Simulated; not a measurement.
Input and output of a self-consistent single point for PdIn (P4mm, 2 atoms in the cell) (unnamed code).

Computed with PBE (plane waves, PAW; the unnamed code).

```
PdIn
1.0
    3.25975     0.00000     0.00000
    0.00000     3.25975     0.00000
    0.00000     0.00000     3.25975
In Pd
1 1
Cartesian
  1.62987   1.62987   1.67988
  0.00000   0.00000   0.00000
```

Reference input (self-consistent single point, DFT, PBE, plane waves, default PAW files): basis.ecutwfc = 420 eV; kpoints.mp_grid.grid = 10 10 10; hamiltonian.xc = pbe; hamiltonian.pseudopotentials = {kind: paw} (the program's default PAW files); scf.occupations.method = gaussian; scf.occupations.width = 0.1 eV. This run's input differs from it in these lines:

Input for the unnamed code:
```diff
@@ -12,3 +12,3 @@
 kpoints:
-  mp_grid: { grid: [10, 10, 10] }
+  mp_grid: { grid: [16, 16, 16] }
 hamiltonian:
```

Log, with long lists cut:

```
SCF iter   1: F=—  HF=-12571.644834 eV  |F-HF|=—  |Δ(HF+E_count)|=         —  Δρ=1.73e-3  dr2=9.95e-4  ethr=1.77e-3  ⟨swp⟩=5.7  Hψ=36177  notcnv=0
all-band conjugate gradients solve this SCF's bands
preconditioner: auto → none
SCF iter   2: F=—  HF=-12571.645321 eV  |F-HF|=—  |Δ(HF+E_count)|=   4.87e-4  Δρ=1.13e-3  dr2=5.19e-4  ethr=3.21e-6  ⟨swp⟩=2.5  Hψ=15492  notcnv=0
SCF iter   3: F=—  HF=-12571.645267 eV  |F-HF|=—  |Δ(HF+E_count)|=   5.33e-5  Δρ=2.49e-4  dr2=1.11e-5  ethr=1.67e-6  ⟨swp⟩=2.0  Hψ=10080  notcnv=0
SCF iter   4: F=—  HF=-12571.645272 eV  |F-HF|=—  |Δ(HF+E_count)|=   4.64e-6  Δρ=5.16e-5  dr2=8.53e-7  ethr=3.58e-8  ⟨swp⟩=2.1  Hψ=14190  notcnv=0
iter 5 did not close the SCF: its close was put off for the readings that it lacked (scf_convergence_deferred on its scf_iter line)
SCF iter   5: F=-12571.645272 eV  HF=-12571.645272 eV  |F-HF|=3.09e-11  |Δ(HF+E_count)|=   1.49e-7  Δρ=7.51e-6  dr2=1.12e-8  ethr=2.75e-9  ⟨swp⟩=2.0  Hψ=10143  notcnv=0
SCF iter   6: F=-12571.645272 eV  HF=-12571.645272 eV  |F-HF|=3.23e-9  |Δ(HF+E_count)|=   6.74e-9  Δρ=3.44e-6  dr2=4.57e-9  ethr=3.61e-11  ⟨swp⟩=2.9  Hψ=30802  notcnv=0
SCF 1 converged in 6 iterations: F = -12571.645272 eV  dr2 = 4.57e-9
Free energy (F): -12571.645272 eV
Internal energy: -12571.642104 eV  (E = F + TS)
E sigma→0 (E₀):  -12571.643688 eV
Entropy (-TS):   -0.003168 eV (-1.584 meV/atom)
Fermi energy:    17.043913 eV
--- Forces (eV/Å), atoms counted from 1 ---
  atom   1  In     0.00000000     0.00000000    -0.22118548
  atom   2  Pd     0.00000000     0.00000000     0.22130041
--- Stress (GPa, compression-positive) ---
        5.370133       0.000000       0.000000
        0.000000       5.370133       0.000000
        0.000000       0.000000       5.263339
  P = ⅓ Tr σ = 5.3345 GPa (53.345 kbar)
  The stress holds the Pulay correction. Without it, at fixed plane waves, as pw.x and ABINIT print it: P = 5.2530 GPa
```

The run converged in 6 iterations. Against the reference run the free energy goes down by 1.1 meV/atom, the pressure goes from 5.53 to 5.33 GPa and the largest force hardly changes (0.222 to 0.221 eV/Å).

The starting cell has typed, rounded lattice constants, without a prior relaxation at this level. Its lattice was rescaled by up to half a per cent. One atom was moved a little off its site on purpose. Spin polarisation is off. With a pressure of about 5 GPa the cell is away from its equilibrium volume at this level. The unnamed code's pressure includes its estimate of the finite-basis (Pulay) stress.
